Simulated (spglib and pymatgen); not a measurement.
## ZnFeH4O2F5: a form to analyse

```
CELL_PARAMETERS angstrom
     -3.80566     5.50624     3.25751
      3.80566    -5.50624     3.25751
      3.80566     5.50624    -3.25751
ATOMIC_POSITIONS crystal
  Zn 0.01200 0.75980 0.25220
  Zn 0.50760 0.75980 0.74780
  Fe 0.00820 0.25770 0.24950
  Fe 0.00820 0.75870 0.75050
  H  0.55000 0.28530 0.05610
  H  0.22920 0.49390 0.94390
  H  0.55000 0.49390 0.26470
  H  0.22920 0.28530 0.73530
  H  0.47090 0.03310 0.22900
  H  0.80410 0.24190 0.77100
  H  0.47090 0.24190 0.43780
  H  0.80410 0.03310 0.56220
  O  0.27020 0.46190 0.80830
  O  0.65360 0.46190 0.19170
  O  0.36890 0.05420 0.31470
  O  0.73950 0.05420 0.68530
  F  0.09370 0.09370 0.00000
  F  0.67720 0.01180 0.08060
  F  0.93120 0.59660 0.91940
  F  0.67720 0.59660 0.66540
  F  0.93120 0.01180 0.33460
  F  0.08960 0.50570 0.16490
  F  0.34080 0.92470 0.83510
  F  0.08960 0.92470 0.58390
  F  0.34080 0.50570 0.41610
  F  0.92880 0.42880 0.50000
```

**Question.** Convert this structure to an XYZ file.

**Answer.** 
```xyz
26
Lattice="-3.8057 5.5062 3.2575 3.8057 -5.5062 3.2575 3.8057 5.5062 -3.2575" Properties=species:S:1:pos:R:3 pbc="T T T"
Zn     3.8057    -2.7289     1.6926
Zn     3.8057     2.7289     1.6926
Fe     1.8990     0.0000     0.0534
Fe     5.7123     0.0000     0.0534
H     -0.7939     1.7664     2.5382
H      4.5995     3.7398    -0.7193
H      0.7939     1.7664     2.5382
H      3.0118     3.7398    -0.7193
H     -0.7946     3.6716     0.8958
H      0.7946     7.3409     0.8958
H      0.7946     3.6716     0.8958
H     -0.7946     7.3409     0.8958
O      3.8057     3.3952    -0.2482
O      0.0000     2.1111     3.0093
O      0.0000     3.4656     0.3531
O      0.0000     7.5469     0.3531
F      0.0000     0.0000     0.6105
F     -2.2255     4.1077     1.9819
F      2.2255     6.9048     1.9819
F      2.2255     4.1077     1.9819
F     -2.2255     6.9048     1.9819
F      2.2111    -1.3832     1.4020
F      5.4002     1.3832     1.4020
F      5.4002    -1.3832     1.4020
F      2.2111     1.3832     1.4020
F      0.0000     5.5062     2.7936
```

The structure is the DFT-relaxed one (GGA, GGA+U or r2SCAN) of Materials Project entry mp-763244. Analysis: spglib and pymatgen, 0.01 Å.
